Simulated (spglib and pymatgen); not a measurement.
## VOF$_{2}$ in C2/c

Space group C2/c (No. 15); a = 8.8718 Å, b = 5.4286 Å, c = 5.4373 Å, α = γ = 90.00°, β = 125.80°

```csv
atom,site,symmetry,x,y,z
V,4d,-1,0.2500,0.2500,0.5000
O,4e,2,0.0000,0.2015,0.2500
F,8f,1,0.2802,0.0530,0.2259
```

Do the factor-group analysis of the Γ-point phonons.

Point group 2/m, 8 atoms in the primitive cell, 24 modes. Γ = 4Ag + 5Bg + 7Au + 8Bu. Acoustic: Au + 2Bu. IR active: 6Au + 6Bu. Raman active: 4Ag + 5Bg. Silent: none. (Labels as in phonopy's character tables, standard setting.)

Structure: Materials Project mp-759163, relaxed with DFT. Analysis: spglib and pymatgen, 0.01 Å.
